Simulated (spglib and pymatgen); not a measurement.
```cif
data_CeLi2P2
_chemical_formula_sum 'Li2 Ce1 P2'
_space_group_name_H-M_alt 'P-3m1'
_space_group_IT_number 164
_space_group_name_Hall '-P 3 2"'
_cell_length_a 4.15421
_cell_length_b 4.15421
_cell_length_c 6.64447
_cell_angle_alpha 90.000
_cell_angle_beta 90.000
_cell_angle_gamma 120.000
loop_
_atom_site_label
_atom_site_type_symbol
_atom_site_symmetry_multiplicity
_atom_site_Wyckoff_symbol
_atom_site_fract_x
_atom_site_fract_y
_atom_site_fract_z
_atom_site_occupancy
Li1 Li 2 d 0.66667 0.33333 0.37852 1
Ce1 Ce 1 a 0.00000 0.00000 0.00000 1
P1 P 2 d 0.33333 0.66667 0.23115 1
```

**Question.** Decompose the zone-centre vibrations into irreducible representations and say which are IR or Raman active.

**Answer.** Point group -3m, 5 atoms in the primitive cell, 15 modes. Γ = 2A1g + 2Eg + 3A2u + 3Eu. Acoustic: A2u + Eu. IR active: 2A2u + 2Eu. Raman active: 2A1g + 2Eg. Silent: none. (Labels as in phonopy's character tables, standard setting.)

Coordinates from mp-9912 of the Materials Project (computed, not measured). (spglib and pymatgen; tolerance 0.01 Å.)
